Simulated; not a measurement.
## The Al2Se2 bilayer (AB) under a gate

Wanted: Fermi level and gate voltage of the Al2Se2 bilayer (AB) as it is charged.

Calculated with an electronic-structure code; plane-wave DFT, PBE-D3(BJ), built-in PAW.

**1. The structure**

The cell holds 8 atoms: 4 Se and 4 Al. Cell: a = 3.806 Å, b = 3.806 Å, c = 55.381 Å, α = 90.0°, β = 90.0°, γ = 120.0°. Regions: layer 1: Al2Se2, 4 atoms (2 Se and 2 Al); layer 2: Al2Se2, 4 atoms (2 Se and 2 Al). Vacuum lies along c.

**2. Relaxing the slab**

The starting cell is a guess, so the in-plane lattice and the atoms are relaxed first, with the slab cut off from its images along the normal.

Contents of input.yaml:

```yaml
crystal:
  lattice:
    - [3.8064, 0.0, 0.0]
    - [-1.9032, 3.296439097, 0.0]
    - [0.0, 0.0, 55.3808295053]
  atoms:
    - { symbol: Se, position: [0.3333333333, 0.6666666667, 0.3900266607] }
    - { symbol: Al, position: [0.0, 0.0, 0.4091706025] }
    - { symbol: Al, position: [0.0, 0.0, 0.452868034] }
    - { symbol: Se, position: [0.3333333333, 0.6666666667, 0.4720119757] }
    - { symbol: Se, position: [0.6666666667, 0.3333333333, 0.5279880243] }
    - { symbol: Al, position: [0.3333333333, 0.6666666667, 0.547131966] }
    - { symbol: Al, position: [0.3333333333, 0.6666666667, 0.5908293975] }
    - { symbol: Se, position: [0.6666666667, 0.3333333333, 0.6099733393] }
  periodic: [true, true, false]
kpoints:
  mp_grid: { grid: [12, 12, 1] }
hamiltonian:
  xc: pbe
  dispersion: d3bj
scf:
  occupations: { method: fermi_dirac, width: 0.05 }
  convergence: { dr2_threshold: 1.0e-09 }
relax:
  f_tol: 0.004
  max_steps: 90
  cell: {}
output:
  write_potential: true
  write_density: true
  volumetric_format: npy
```

On the command line:

```console
$ dft run input.yaml --threads 4 --pin off --max-ram 16384MiB --backend cpu --events-out ev --progress --plain --runs-dir out
```

Numbers of over 12 decimals in the logs are rounded to 6 here.

What it wrote:

```text
Warning: relax.cell: scf.convergence.dr2_threshold = 1e-9 eV is looser than the 1.62605196175e-10 eV advised for a relaxation that steers and ends on the stress (1e-10 eV for each atom of the cell: 8, times the square of relax.cell.stress_2d_tol = 0.05 N/m over 22.2 Å (the atoms' height at the walk's start and 5 Å past either face), 2.254e-2 GPa, over a crystal's default 0.05). What an SCF threshold leaves in a stress goes as its square root, and in the free energy as the threshold itself, and one threshold admits the most on a small cell: [figures from the program's tests cut] Set scf.convergence.dr2_threshold to 1.62605196175e-10 eV or tighter. [rest of the remark cut]
Engine: dft, aarch64-unknown-linux-gnu
Pseudopotentials: kind: paw
Pseudopotential: Se, paw, valence charge 16, recommended cutoff 420 eV (normal), Se.paw
Pseudopotential: Al, paw, valence charge 3, recommended cutoff 420 eV (normal), Al.paw
Functional definition: PBE
  parameter kappa = 0.804
  parameter beta = 0.066725
  exchange = pbe_x(kappa = kappa, mu = beta*pi^2/3)
  correlation = pbe_c(beta = beta)
Crystal: 8 atoms, lattice volume = 694.895 Å³
Basis set: ecut = 420 eV, 13577 PW (Γ), exchange–correlation on 54×54×750 points (8 copies of the dense FFT grid, shifted against one another)
Bands: 46, of which v1, the nominal top of the filled ones, is band 38 counted from 1 (37 counted from 0)
Symmetry: 6 space group operations
Space group: P3m1 (ITA 156), of the structure as read, at distance tolerance 8.9e-5 Å
k-points: 19 of 144 (time reversal used)
Non-local potential: Se, projectors of the file, l = 0: 2, l = 1: 2, l = 2: 3, l = 3: 1
Non-local potential: Al, projectors of the file, l = 0: 2, l = 1: 2, l = 2: 1
PAW form: soft (Blöchl's): semilocal exchange-correlation on the pseudo side does not see the compensation charge
PAW one-centre angular grid: Se, 590 points (default); XC on 64 Gauss nodes
PAW one-centre angular grid: Al, 110 points (default); XC on 64 Gauss nodes
Initial density: superposition of atomic densities (neutral atoms: chi_scale 0, normalization atom), corrected by the library's trained network
Initial wavefunctions: pseudopotential atomic-orbital guess
Functional: x = pbe(κ = 0.804, μ = 0.219515), c = pbe(β = 0.066725)
SCF iter   1: F=—  HF=-24033.722042 eV  |F-HF|=—  |Δ(HF+E_count)|=         —  Δρ=1.11e-3  dr2=2.54e-2  ethr=1.77e-3  ⟨swp⟩=13.4  Hψ=4887  notcnv=0  defer=5
preconditioner: auto → Resta (q_TF=auto, 1.887 Å⁻¹)  ε∞=1.9  [insulator: Δε(μ)=1.213 eV  Ē_g=9.031 eV  σ=0.050 eV  W_gap=1.00  n_scr=32 (ndim 8)  ℏωp=8.5 eV  f_vac=0.711  D(μ)=0.00/eV (n_scr^D=0)  ε∞_Penn≈1.9  vacuum switching on, ρ_ref=5.9e-3 e/Å³]
SCF iter   2: F=—  HF=-24033.713717 eV  |F-HF|=—  |Δ(HF+E_count)|=   8.32e-3  Δρ=5.16e-4  dr2=4.54e-3  ethr=3.34e-5  ⟨swp⟩=3.3  Hψ=1804  notcnv=0  defer=40
SCF iter   3: F=—  HF=-24033.713380 eV  |F-HF|=—  |Δ(HF+E_count)|=   3.37e-4  Δρ=2.71e-4  dr2=6.60e-4  ethr=5.97e-6  ⟨swp⟩=2.9  Hψ=1290  notcnv=0  defer=40
SCF iter   4: F=—  HF=-24033.713783 eV  |F-HF|=—  |Δ(HF+E_count)|=   4.02e-4  Δρ=1.18e-4  dr2=6.22e-4  ethr=8.69e-7  ⟨swp⟩=3.0  Hψ=1420  notcnv=0  defer=40
SCF iter   5: F=—  HF=-24033.713763 eV  |F-HF|=—  |Δ(HF+E_count)|=   1.94e-5  Δρ=4.28e-5  dr2=2.02e-5  ethr=8.18e-7  ⟨swp⟩=2.2  Hψ=1079  notcnv=0  defer=40
SCF iter   6: F=—  HF=-24033.713646 eV  |F-HF|=—  |Δ(HF+E_count)|=   1.18e-4  Δρ=1.55e-5  dr2=2.78e-6  ethr=2.65e-8  ⟨swp⟩=3.0  Hψ=1456  notcnv=0  defer=40
SCF iter   7: F=—  HF=-24033.713632 eV  |F-HF|=—  |Δ(HF+E_count)|=   1.42e-5  Δρ=7.33e-6  dr2=3.18e-6  ethr=3.66e-9  ⟨swp⟩=3.0  Hψ=1412  notcnv=0  defer=40
SCF iter   8: F=—  HF=-24033.713631 eV  |F-HF|=—  |Δ(HF+E_count)|=   1.46e-7  Δρ=2.10e-6  dr2=7.63e-8  ethr=3.66e-9  ⟨swp⟩=2.3  Hψ=1074  notcnv=0  defer=40
SCF iter   9: F=—  HF=-24033.713632 eV  |F-HF|=—  |Δ(HF+E_count)|=   7.48e-8  Δρ=8.40e-7  dr2=1.97e-8  ethr=1.00e-10  ⟨swp⟩=3.0  Hψ=1432  notcnv=0  defer=40
SCF iter  10: F=—  HF=-24033.713632 eV  |F-HF|=—  |Δ(HF+E_count)|=   1.26e-8  Δρ=3.33e-7  dr2=4.81e-9  ethr=2.59e-11  ⟨swp⟩=2.9  Hψ=1216  notcnv=0  defer=40
SCF iter  11: F=-24033.713632 eV  HF=-24033.713632 eV  |F-HF|=5.24e-10  |Δ(HF+E_count)|=  2.29e-10  Δρ=8.93e-8  dr2=1.05e-10  ethr=1.32e-12  ⟨swp⟩=9.1  Hψ=6145  notcnv=0
SCF 1 converged in 11 iterations: F = -24033.713632 eV  dr2 = 1.05e-10
  greatest PAW one-centre occupation: 1.000 electrons in one spin orbital (limit 2), on the Se atom at site 4 (counted from 0), in its partial waves of l = 2
relax step   1: F+E_penalty+E_count = -24033.71363155 eV  Δ(F+E_penalty+E_count) = +0.000e0 eV  max|allowed force component| = 6.080e-1 eV/Å  Δτ_max = 0.0000 Å  P = -0.093 N/m  Ω = 694.895 Å³  fix = [c, alpha, beta]  reactions: c -0.000 N/m  (11 SCF iters, accepted)
Crystal: 8 atoms, lattice volume = 676.085 Å³
Basis set: ecut = 420 eV, 13301 PW (Γ), exchange–correlation on 54×54×750 points (8 copies of the dense FFT grid, shifted against one another)
Initial density: handed on by an earlier stage of this run
Initial wavefunctions: those handed on with the density
iter 1 solved again at ethr=2.52e-4 eV; its pass at ethr=3.10e-3 eV (dr2=1.91e-1 eV) is discarded
SCF iter   1: F=—  HF=-24033.989601 eV  |F-HF|=—  |Δ(HF+E_count)|=         —  Δρ=4.20e-3  dr2=2.00e-1  ethr=2.52e-4  ⟨swp⟩=2.9  Hψ=5794  notcnv=0
preconditioner: auto → Resta (q_TF=auto, 1.895 Å⁻¹)  ε∞=1.9  [insulator: Δε(μ)=1.408 eV  Ē_g=8.972 eV  σ=0.050 eV  W_gap=1.00  n_scr=32 (ndim 8)  ℏωp=8.6 eV  f_vac=0.704  D(μ)=0.00/eV (n_scr^D=0)  ε∞_Penn≈1.9  vacuum switching on, ρ_ref=5.8e-3 e/Å³]
SCF iter   2: F=—  HF=-24033.956790 eV  |F-HF|=—  |Δ(HF+E_count)|=   3.28e-2  Δρ=1.93e-3  dr2=4.23e-2  ethr=2.52e-4  ⟨swp⟩=4.4  Hψ=1585  notcnv=0  defer=1
SCF iter   3: F=—  HF=-24033.950902 eV  |F-HF|=—  |Δ(HF+E_count)|=   5.89e-3  Δρ=1.12e-3  dr2=1.10e-2  ethr=5.57e-5  ⟨swp⟩=3.1  Hψ=1597  notcnv=0  defer=34
SCF iter   4: F=—  HF=-24033.950722 eV  |F-HF|=—  |Δ(HF+E_count)|=   1.80e-4  Δρ=4.57e-4  dr2=4.82e-3  ethr=1.44e-5  ⟨swp⟩=2.7  Hψ=1350  notcnv=0  defer=37
SCF iter   5: F=—  HF=-24033.950222 eV  |F-HF|=—  |Δ(HF+E_count)|=   5.00e-4  Δρ=1.55e-4  dr2=2.10e-4  ethr=6.34e-6  ⟨swp⟩=2.6  Hψ=1254  notcnv=0  defer=39
SCF iter   6: F=—  HF=-24033.950239 eV  |F-HF|=—  |Δ(HF+E_count)|=   1.66e-5  Δρ=4.72e-5  dr2=2.64e-5  ethr=2.76e-7  ⟨swp⟩=2.9  Hψ=1359  notcnv=0  defer=39
SCF iter   7: F=—  HF=-24033.950153 eV  |F-HF|=—  |Δ(HF+E_count)|=   8.56e-5  Δρ=1.69e-5  dr2=9.77e-6  ethr=3.48e-8  ⟨swp⟩=2.9  Hψ=1315  notcnv=0  defer=39
[...]
SCF iter   7: F=—  HF=-24034.005589 eV  |F-HF|=—  |Δ(HF+E_count)|=   5.15e-5  Δρ=1.49e-5  dr2=9.02e-6  ethr=4.27e-8  ⟨swp⟩=3.4  Hψ=1733  notcnv=0  defer=49
SCF iter   8: F=—  HF=-24034.005589 eV  |F-HF|=—  |Δ(HF+E_count)|=   1.83e-7  Δρ=5.47e-6  dr2=8.27e-7  ethr=1.19e-8  ⟨swp⟩=2.2  Hψ=1010  notcnv=0  defer=49
SCF iter   9: F=—  HF=-24034.005570 eV  |F-HF|=—  |Δ(HF+E_count)|=   1.84e-5  Δρ=2.13e-6  dr2=3.26e-8  ethr=1.09e-9  ⟨swp⟩=2.9  Hψ=1280  notcnv=0  defer=49
SCF iter  10: F=—  HF=-24034.005570 eV  |F-HF|=—  |Δ(HF+E_count)|=   8.00e-8  Δρ=5.36e-7  dr2=5.73e-9  ethr=4.29e-11  ⟨swp⟩=3.0  Hψ=1485  notcnv=0  defer=49
SCF iter  11: F=-24034.005570 eV  HF=-24034.005570 eV  |F-HF|=7.28e-10  |Δ(HF+E_count)|=   4.85e-9  Δρ=1.40e-7  dr2=3.03e-10  ethr=1.32e-12  ⟨swp⟩=8.5  Hψ=6159  notcnv=0
SCF 3 converged in 11 iterations: F = -24034.005570 eV  dr2 = 3.03e-10
relax step   3: F+E_penalty+E_count = -24034.00557018 eV  Δ(F+E_penalty+E_count) = -5.544e-2 eV  max|allowed force component| = 1.675e-1 eV/Å  Δτ_max = 0.1954 Å  P = -1.019 N/m  Ω = 674.105 Å³  energy of the carried Pulay correction = +8.458e-4 eV  fix = [c, alpha, beta]  reactions: c -0.000 N/m  (11 SCF iters, accepted)
[...]
relax step   4: F+E_penalty+E_count = -24034.01104891 eV  Δ(F+E_penalty+E_count) = -5.479e-3 eV  max|allowed force component| = 1.338e-2 eV/Å  Δτ_max = 0.0333 Å  P = +0.122 N/m  Ω = 667.805 Å³  energy of the carried Pulay correction = +1.107e-3 eV  fix = [c, alpha, beta]  reactions: c +0.000 N/m  (9 SCF iters, accepted)
[...]
relax step   5: F+E_penalty+E_count = -24034.01129217 eV  Δ(F+E_penalty+E_count) = -2.433e-4 eV  max|allowed force component| = 5.920e-3 eV/Å  Δτ_max = 0.0190 Å  P = -0.024 N/m  Ω = 668.525 Å³  energy of the carried Pulay correction = +1.077e-3 eV  fix = [c, alpha, beta]  reactions: c -0.000 N/m  (9 SCF iters, accepted)
[...]
relax step   6: F+E_penalty+E_count = -24034.01131861 eV  Δ(F+E_penalty+E_count) = -2.644e-5 eV  max|allowed force component| = 4.164e-4 eV/Å  Δτ_max = 0.0011 Å  P = -0.002 N/m  Ω = 668.220 Å³  energy of the carried Pulay correction = +1.090e-3 eV  fix = [c, alpha, beta]  reactions: c -0.000 N/m  (7 SCF iters, accepted)
Basis set: ecut = 420 eV, 13097 PW (Γ), exchange–correlation on 50×50×750 points (8 copies of the dense FFT grid, shifted against one another)
Initial wavefunctions: pseudopotential atomic-orbital guess (no wavefunctions were taken with the density)
iter 1 solved again at ethr=1.91e-7 eV; its pass at ethr=3.10e-3 eV (dr2=1.45e-4 eV) is discarded
SCF iter   1: F=—  HF=-24034.010445 eV  |F-HF|=—  |Δ(HF+E_count)|=         —  Δρ=1.07e-5  dr2=1.39e-7  ethr=1.91e-7  ⟨swp⟩=5.7  Hψ=7889  notcnv=0
SCF iter   2: F=—  HF=-24034.010436 eV  |F-HF|=—  |Δ(HF+E_count)|=   9.53e-6  Δρ=5.65e-6  dr2=8.08e-8  ethr=1.83e-10  ⟨swp⟩=4.5  Hψ=2664  notcnv=0
SCF iter   3: F=—  HF=-24034.010436 eV  |F-HF|=—  |Δ(HF+E_count)|=   2.97e-7  Δρ=2.46e-6  dr2=3.63e-8  ethr=1.06e-10  ⟨swp⟩=2.3  Hψ=1233  notcnv=0
SCF iter   4: F=—  HF=-24034.010436 eV  |F-HF|=—  |Δ(HF+E_count)|=   4.85e-8  Δρ=8.28e-7  dr2=3.85e-9  ethr=4.77e-11  ⟨swp⟩=3.1  Hψ=1312  notcnv=0
SCF iter   5: F=—  HF=-24034.010436 eV  |F-HF|=—  |Δ(HF+E_count)|=   6.37e-9  Δρ=2.87e-7  dr2=2.36e-9  ethr=5.07e-12  ⟨swp⟩=2.8  Hψ=1324  notcnv=0
SCF iter   6: F=-24034.010436 eV  HF=-24034.010436 eV  |F-HF|=9.09e-11  |Δ(HF+E_count)|=  1.09e-11  Δρ=1.27e-7  dr2=6.42e-11  ethr=1.32e-12  ⟨swp⟩=12.3  Hψ=5876  notcnv=0
SCF 7 converged in 6 iterations: F = -24034.010436 eV  dr2 = 6.42e-11
relax step   7: F+E_penalty+E_count = -24034.01043605 eV  Δ(F+E_penalty+E_count) = +8.826e-4 eV  max|allowed force component| = 3.944e-4 eV/Å  Δτ_max = 0.0000 Å  P = -0.015 N/m  Ω = 668.220 Å³  fix = [c, alpha, beta]  reactions: c -0.000 N/m  stress off target by 1.48e-2 N/m on what of the cell is left free  SCF on the basis re-selected at this cell (its energy is not comparable with the rows above)  (6 SCF iters)
basis re-selected at this cell: Δ(F+E_penalty+E_count) = +8.826e-4 eV, ΔP = -0.013 N/m vs the last step (what re-selecting the basis moved, of the pressure what is left beyond the Pulay correction that the steps carried, after the strain that the cell walked since its last selection, with what the two solves' SCF thresholds leave and, on support functions, any second-order correction that the steps lacked; it is no measure of the basis error at this ecutwfc). The dense FFT grid was sized anew with the basis: this SCF ran on 25×25×375 points, the steps before it on 27×27×375, so part of this shift can come from that change (see relax.cell in the input reference). [rest of the remark cut]
SCF converged after 6 iterations
Free energy (F): -24034.010436 eV
Harris-Foulkes:  -24034.010436 eV  (|F-HF|=9.09e-11)
Internal energy: -24034.010436 eV  (E = F + TS)
E sigma→0 (E₀):  -24034.010436 eV
Entropy (-TS):   -0.000000 eV (-0.000 meV/atom)
Fermi energy:    -4.724809 eV
--- Per-component energies (eV) ---
  E_band       = -2487.074536
  E_kinetic    = 565.433609
  E_local      = -376328.768200  (includes V_loc(G=0)·N_el)
  E_nonlocal   = -2342.435167
  E_hartree    = 187631.525387
  E_xc         = -575.397967
  E_vxc        = -507.861735  (∫ρ·V_xc dr)
  E_paw        = -9513.437462  (= ΣΔE_a)
  E_vpaw       = 863.510724  (= ΣTr[D̂ρ^β])
  E_aug_tail   = -0.002370  (compensation charges beyond the density's cutoff)
  E_ewald      = 176531.075765
  E_disp       = -2.004033  (pairwise vdW)
  E_smearing   = -0.000000  (= −TS)
  E_closure    = 0.000000  (closes the sum)
  Σ components = -24034.010436   (vs F -24034.010436, Δ=0.00e0)
--- Forces (eV/Å), atoms counted from 1 ---
  atom   1  Se     0.00000000     0.00000000    -0.00011916
  atom   2  Al     0.00000000    -0.00000000    -0.00039439
  atom   3  Al     0.00000000    -0.00000000     0.00030888
  atom   4  Se     0.00000000     0.00000000     0.00014966
  atom   5  Se     0.00000000     0.00000000    -0.00014936
  atom   6  Al     0.00000000    -0.00000000    -0.00028680
  atom   7  Al     0.00000000    -0.00000000     0.00036612
  atom   8  Se    -0.00000000     0.00000000     0.00012538
  max |Σ_I F_I| component: 3.35e-7 eV/Å
--- 2D stress c σ (N/m, compression-positive) ---
       -0.014838       0.000000      -0.000000
        0.000000      -0.014838      -0.000000
       -0.000000      -0.000000      -0.000000
  P = ½ c Tr σ = -0.0148 N/m
--- Band table (eV; the first three rows and the last of 19) ---
  k-point 0: bands = [... 34 lower, -6.4843, -6.4843, -6.3413, -5.6244, -2.9754, -2.5932, -2.2105, -2.1714, ... 4 higher]
  k-point 1: bands = [... 34 lower, -6.6109, -6.5765, -6.1709, -5.5844, -2.5200, -2.1970, -1.8134, -1.7758, ... 4 higher]
  k-point 2: bands = [... 34 lower, -6.8581, -6.8104, -6.0595, -5.5988, -2.1622, -2.1121, -1.9105, -1.6981, ... 4 higher]
  k-point 18: bands = [... 34 lower, -7.3830, -7.3437, -6.8306, -6.7786, -3.8205, -3.7970, -1.8297, -1.6714, ... 4 higher]
  the weakly bound empty levels are not read free of the cell's end (no_gap_told)
--- Relaxed structure (6 steps of the walk, 6 accepted, 1 SCFs on fresh bases) ---
  F+E_penalty+E_count = -24034.01043605 eV   max|allowed force component| = 3.944e-4 eV/Å   (the final SCF, on the basis selected at the relaxed cell)
  cell:  # Å, volume = 668.2204 Å³
    - [3.732629, -2.7300743642051706e-18, 0]
    - [-1.866315, 3.232552, 0]
    - [0, 0, 55.3808295053]
  atoms:
    - { symbol: Se, position: [0.333333, 0.666667, 0.382107] }
    - { symbol: Al, position: [-2.165559497999307e-17, -2.312964634743448e-17, 0.403317] }
    - { symbol: Al, position: [-2.0259770295898678e-17, -2.3129646347434483e-17, 0.449607] }
    - { symbol: Se, position: [0.333333, 0.666667, 0.470769] }
    - { symbol: Se, position: [0.666667, 0.333333, 0.529230] }
    - { symbol: Al, position: [0.333333, 0.666667, 0.550397] }
    - { symbol: Al, position: [0.333333, 0.666667, 0.596682] }
    - { symbol: Se, position: [0.666667, 0.333333, 0.617892] }
```

It took 2.2 min on 4 threads of Arm Neoverse V1, shared host; peak memory 1.3 GiB; 8.6 min of CPU time.

Step by step:

```csv
step,energy less that of the first step (eV),largest force component (eV/Å),volume (Å³)
1,0.0000,0.6080,694.89
2,-0.2365,0.3048,676.08
3,-0.2919,0.1675,674.10
4,-0.2974,0.0134,667.81
5,-0.2977,0.0059,668.52
6,-0.2977,0.0004,668.22
7*,-0.2968,0.0004,668.22
```

Relaxation steps marked * repeat the geometry before them on a plane-wave basis chosen anew for their cell, so energy and pressure can jump there.

The run keeps the 6 symmetry operations that it works with, so distortions that break them were not tested.

```csv
cell as run,before,after,change
a (Å),3.806,3.733,-1.9 %
b (Å),3.806,3.733,-1.9 %
```

The atoms that moved most (Å, along periodic axes as changes of fractional coordinates times the final cell, across vacuum about the mean position):

```csv
atom,dx,dy,dz,length
Se1,0.000,0.000,-0.439,0.439
Se8,0.000,0.000,0.439,0.439
Al2,0.000,0.000,-0.324,0.324
Al7,0.000,0.000,0.324,0.324
Al6,0.000,0.000,0.181,0.181
Al3,0.000,0.000,-0.181,0.181
Se4,0.000,0.000,-0.069,0.069
Se5,0.000,0.000,0.069,0.069
```

The lattice constant a goes from 3.806 to 3.733 Å.

[end of part 1 of 3]

[Logs are printed without paths, hosts, clocks, repeated set-up lines and the standing remarks that a program may print on its own settings, such as how far it seeks lower states.]

[Hosts, paths, dates, database ids (printed as entryN), source tags and the programs' standing remarks are cut or masked in the printed files.]

[Maps of the electrostatic potential energy from the program leave out the sawtooth potential of an applied field or a dipole correction, so their vacuum need not be flat; planar profiles and work functions include it.]
